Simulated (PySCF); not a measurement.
Gas-phase reaction: SF₆ + 3 SF₂ = 4 SF₃

Computed with PySCF and rigid-rotor harmonic-oscillator thermochemistry at 1 bar. Table values come from the NASA 1993 polynomials. After a fit of one offset per element over all species, the range-separated, M06-2X, PBE0/def2-QZVP and CCSD(T)/def2-TZVPP enthalpies, where run, lie to one side of the table for SF₃ (+47 kJ/mol): a fault of the table's entry, another state or a shared error of the levels is possible; this was not checked at source. S°(298 K) at PBE0/def2-TZVP differs from the NASA 1993 table for SF₃ (+10 J/mol/K); whether the harmonic model or the table's entry is off was not settled. † marks an energy on the PBE0/def2-TZVP geometry and frequencies; other levels use their own. MP2 and CCSD(T) freeze the core. 6-31G* has spherical d functions here. Open shells (unrestricted): SF₃ (multiplicity 2); the rest are closed-shell singlets. B3LYP is the form with VWN-RPA correlation. For this reaction the table lies outside the span of B3LYP, CCSD(T), M06-2X, MP2, PBE0, r2SCAN, ωB97M-V, ωB97X-V in their largest bases here; which side is off was not settled. MP2 isn't extrapolated to the basis-set limit; its ΔH°(298 K) is 366.9 kJ in def2-SVP and 334.2 kJ in def2-TZVPP. CCSD(T) isn't extrapolated to the basis-set limit; its ΔH°(298 K) is 361.4 kJ in def2-SVP and 332.5 kJ in def2-TZVPP. The harmonic model lacks anharmonicity and excited electronic states, which grow with temperature; levels with a mode under 35 cm⁻¹ are left out. The table's entry may be an old estimate for SF₂, SF₃ (not checked at source).

```csv
level,"ΔH°(298 K), kJ",minus table,"ΔG°(800 K), kJ"
table,98.3,-,30.0
B3LYP/6-31G*,227.0,128.7,131.4
BLYP/def2-TZVP†,82.4,-15.9,-19.8
CCSD(T)/def2-SVP†,361.4,263.1,259.2
MP2/def2-TZVPP†,334.2,235.9,231.9
PBE/def2-SVP,147.0,48.7,34.1
PBE/def2-TZVP†,108.4,10.1,6.2
r2SCAN/def2-TZVP†,169.2,70.9,67.0
```
